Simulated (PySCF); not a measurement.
Gas-phase reaction: WF₆ + O₂ → WO₂F₂ + 4 F

Energies from PySCF (xtb for GFN2), thermal terms from the rigid-rotor harmonic-oscillator model, ideal gas at 1 bar. † marks an energy on the PBE0/def2-TZVP geometry and frequencies; other levels use their own. MP2 freezes the core. Open shells (unrestricted): O₂ (multiplicity 3), F (multiplicity 2, electronic degeneracy 6); the rest are closed-shell singlets. GFN2 has no spin-polarisation term. Spin-orbit splitting is ignored; it lowers the true energy and changes the entropy of F. B3LYP is the form with VWN-RPA correlation. W: scalar-relativistic def2 core potential, no spin-orbit coupling. WO₂F₂: computed as isolated molecules; such fragments, hydroxides, amides, oligomers or adducts are transient or little studied in the gas. MP2 isn't extrapolated to the basis-set limit; its ΔH°(298 K) is 1012.6 kJ in def2-SVP and 1048.2 kJ in def2-TZVPP. The harmonic model lacks anharmonicity and excited electronic states, which grow with temperature; levels with a mode under 35 cm⁻¹ are left out. Warning, point group unlike the PBE0 one: WO₂F₂ (GFN2-xTB).

| level | ΔE electronic, kJ | ΔH°(298 K), kJ | ΔS°(298 K), J/K | ΔG°(1800 K), kJ |
|---|---|---|---|---|
| B3LYP/def2-TZVP† | 1097 | 1087 | 406 | 349 |
| GFN2-xTB | 1457 | 1450 | 397 | 735 |
| MP2/def2-SVP† | 1023 | 1013 | 406 | 275 |
| MP2/def2-TZVPP† | 1059 | 1048 | 406 | 311 |
| PBE/def2-SVP | 1278 | 1268 | 403 | 537 |
| PBE0/def2-QZVP† | 1104 | 1093 | 406 | 356 |
| PBE0/def2-TZVP | 1097 | 1087 | 406 | 349 |
ΔH° is lowest at MP2/def2-SVP† and highest at GFN2-xTB. No reference value is set beside these.
